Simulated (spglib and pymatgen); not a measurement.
## Ho2CoGe6 in Amm2

Space group Amm2 (No. 38); a = 4.064 Å, b = 3.991 Å, c = 21.487 Å, α = β = γ = 90.00°

```csv
atom,site,symmetry,x,y,z
Ho,2b,mm2,0.5000,0.5000,0.2778
Ho,2b,mm2,0.5000,0.5000,0.6135
Co,2a,mm2,0.0000,0.0000,0.5548
Ge,2b,mm2,0.5000,0.5000,0.0003
Ge,2b,mm2,0.5000,0.5000,0.8835
Ge,2a,mm2,0.0000,0.0000,0.9992
Ge,2a,mm2,0.0000,0.0000,0.8815
Ge,2a,mm2,0.0000,0.0000,0.6609
Ge,2a,mm2,0.0000,0.0000,0.2355
```

Q: Do the factor-group analysis of the Γ-point phonons.

A: Point group mm2, 9 atoms in the primitive cell, 27 modes. Γ = 9A1 + 9B1 + 9B2. Acoustic: A1 + B1 + B2. IR active: 8A1 + 8B1 + 8B2. Raman active: 8A1 + 8B1 + 8B2. Silent: none. (Labels as in phonopy's character tables, standard setting.)

The structure is the DFT-relaxed one (GGA, GGA+U or r2SCAN) of Materials Project entry mp-1205809. Worked out with spglib and pymatgen to 0.01 Å.
